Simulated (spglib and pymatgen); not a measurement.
# Sr2HN: one structure

The cell below is in an arbitrary setting: basis, origin, orientation and order of atoms are not standard.

```cif
data_HNSr2
_chemical_formula_sum 'H1 N1 Sr2'
_space_group_name_H-M_alt 'P 1'
_space_group_IT_number 1
_cell_length_a 6.67578
_cell_length_b 12.79537
_cell_length_c 12.79537
_cell_angle_alpha 162.860
_cell_angle_beta 163.404
_cell_angle_gamma 29.165
loop_
_space_group_symop_operation_xyz
  'x, y, z'
loop_
_atom_site_label
_atom_site_type_symbol
_atom_site_fract_x
_atom_site_fract_y
_atom_site_fract_z
_atom_site_occupancy
H1 H 0.05517 0.03375 0.33259 1
N1 N 0.55517 0.53375 0.33259 1
Sr1 Sr 0.81643 0.79500 0.33259 1
Sr2 Sr 0.29391 0.27249 0.33259 1
```

**Question.** Reduce this cell to its standard setting and name the space group.

**Answer.** Trigonal, point group -3m, Pearson symbol hR4; the primitive cell holds 4 atoms. Sites, in one of the equivalent choices of origin:

Space group R-3m, hexagonal axes (No. 166); a = 3.8135 Å, b = 3.8135 Å, c = 18.9068 Å, α = 90.00°, β = 90.00°, γ = 120.00°

```
atom  site  symmetry       x       y       z
----  ----  --------  ------  ------  ------
Sr      6c        3m  0.0000  0.0000  0.2387
H       3a       -3m  0.0000  0.0000  0.0000
N       3b       -3m  0.0000  0.0000  0.5000
```

Structure: Materials Project mp-690794, relaxed with DFT. By spglib and pymatgen, symprec 0.01 Å.
